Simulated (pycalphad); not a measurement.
Effect of Al content in Sn-Al

Computed with pycalphad from the COST 507 light-alloy database (1999), at 1 atm. The data set is of 1999 and partly superseded. Phase fractions are per mole of atoms.

```csv
alloy,liquidus (°C),first solid,solidus (°C),phases at 377 °C
Sn-1.538Al (wt.%),…,fcc,229,…
Sn-5.149Al (wt.%),460,fcc,229,"liquid 0.89, fcc 0.11"
Sn-7.289Al (wt.%),495,fcc,229,"liquid 0.82, fcc 0.18"
Sn-43.35Al (wt.%),594,fcc,229,"fcc 0.75, liquid 0.25"
```

Q: Some entries are withheld; supply them.

A: 
- Sn-1.538Al (wt.%), liquidus (°C): 335
- Sn-1.538Al (wt.%), phases at 377 °C: liquid 1.00
